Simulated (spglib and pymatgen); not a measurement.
Space group P4/nmm, origin choice 1 (No. 129); a = b = 3.9745 Å, c = 14.4614 Å, α = β = γ = 90.00°

```json
[
 {"atom": "Sr", "site": "2c", "symmetry": "4mm", "x": "0.5000", "y": "0.0000", "z": "0.3440"},
 {"atom": "Sr", "site": "2c", "symmetry": "4mm", "x": "0.5000", "y": "0.0000", "z": "0.0957"},
 {"atom": "Fe", "site": "2c", "symmetry": "4mm", "x": "0.0000", "y": "0.5000", "z": "0.2076"},
 {"atom": "Cl", "site": "2c", "symmetry": "4mm", "x": "0.0000", "y": "0.5000", "z": "0.4243"},
 {"atom": "O", "site": "2c", "symmetry": "4mm", "x": "0.0000", "y": "0.5000", "z": "0.0748"},
 {"atom": "O", "site": "4f", "symmetry": "2mm.", "x": "0.0000", "y": "0.0000", "z": "0.2309"}
]
```

The cell is strained by -2 % along [110]; perpendicular directions and fractional coordinates are kept.

Q: Give the symmetry of the changed crystal and its independent sites.

A: Orthorhombic, point group mmm (order 8, from 16), Pearson symbol oS28. Geometry alone; nothing is said of energy. Sites in one of the equivalent settings:

Space group Cmme (No. 67); a = 5.508 Å, b = 5.621 Å, c = 14.461 Å, α = β = γ = 90.00°

```csv
atom,site,symmetry,x,y,z
Sr,4g,mm2,0.0000,0.2500,0.6560
Sr,4g,mm2,0.0000,0.7500,0.0957
Fe,4g,mm2,0.0000,0.2500,0.2076
Cl,4g,mm2,0.0000,0.2500,0.4243
O,4g,mm2,0.0000,0.2500,0.0748
O,8l,..2,0.2500,0.0000,0.2309
```

Structure: Materials Project mp-630641, relaxed with DFT. Analysis: spglib and pymatgen, 0.01 Å.
